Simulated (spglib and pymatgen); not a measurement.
Simulated powder pattern, Fe Kα, λ = 1.93735 Å (kinematic, ideal powder, no thermal factors, no anomalous dispersion; the 14 strongest lines at most, above 1 %, up to 2θ = 90°):

```csv
2θ (°),I/Imax (%)
7.94,17
15.91,18
19.42,100
32.66,18
34.09,23
34.34,51
36.53,33
38.56,47
42.43,40
42.50,39
52.35,18
52.46,18
59.53,22
60.01,12
```

Q: Pick the candidate that matches the pattern.
A) SnPSe3, Pc (No. 7), a = 6.9196 Å, b = 7.8790 Å, c = 12.2359 Å, α = γ = 90.00°, β = 124.39°
B) K4Sn3Se8, Ccce, origin choice 1 (No. 68), a = 8.3134 Å, b = 27.9898 Å, c = 8.2840 Å, α = β = γ = 90.00°
C) K2SnBr6, P2₁/c (No. 14), a = 7.4833 Å, b = 7.6920 Å, c = 12.8734 Å, α = γ = 90.00°, β = 125.06°
D) SnSeS, P3m1 (No. 156), a = b = 3.7602 Å, c = 6.3640 Å, α = β = 90.00°, γ = 120.00°

A: B, K4Sn3Se8, Ccce, origin choice 1 (No. 68), a = 8.3134 Å, b = 27.9898 Å, c = 8.2840 Å, α = β = γ = 90.00°

Other candidates: SnPSe3, DFT-relaxed, Materials Project mp-570370; SnSeS, DFT-relaxed, Materials Project mp-1218912; K2SnBr6, DFT-relaxed, Materials Project mp-574040.

Coordinates from mp-4971 of the Materials Project (computed, not measured). Analysis: spglib and pymatgen, 0.01 Å.
